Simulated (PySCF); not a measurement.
Gas-phase reaction: 4 CF4 + C4H8 (isobutene) ⇌ 4 CH2FCF3

Energies from PySCF (xtb for GFN2), thermal terms from the rigid-rotor harmonic-oscillator model, ideal gas at 1 bar. † marks an energy on the PBE0/def2-TZVP geometry and frequencies; other levels use their own. MP2 and CCSD(T) freeze the core. All species are closed-shell singlets. MP2 isn't extrapolated to the basis-set limit; its ΔH°(298 K) is 194.7 kJ in def2-SVP and 138.0 kJ in def2-TZVPP. CCSD(T) isn't extrapolated to the basis-set limit. The harmonic model lacks anharmonicity and excited electronic states, which grow with temperature; levels with a mode under 35 cm⁻¹ are left out. Internal rotation in C4H8 (isobutene), CH2FCF3 is treated as a harmonic vibration of one conformer, which makes the entropy rough.

| level | ΔE electronic, kJ | ΔH°(298 K), kJ | ΔS°(298 K), J/K | ΔG°(800 K), kJ |
|---|---|---|---|---|
| BLYP/def2-TZVP† | 91 | 106 | -71 | 162 |
| CCSD(T)/def2-SVP† | 161 | 176 | -71 | 232 |
| GFN2-xTB | 36 | 40 | -59 | 85 |
| M06-2X/def2-TZVP† | 98 | 113 | -71 | 168 |
| MP2/def2-SVP† | 180 | 195 | -71 | 250 |
| MP2/def2-TZVPP† | 123 | 138 | -71 | 193 |
| PBE0/def2-QZVP† | 103 | 118 | -71 | 173 |
| PBE0/def2-TZVP | 106 | 121 | -71 | 176 |
| ωB97M-V/def2-TZVP† | 99 | 114 | -71 | 169 |
ΔH° is lowest at GFN2-xTB and highest at MP2/def2-SVP†. No reference value is set beside these.
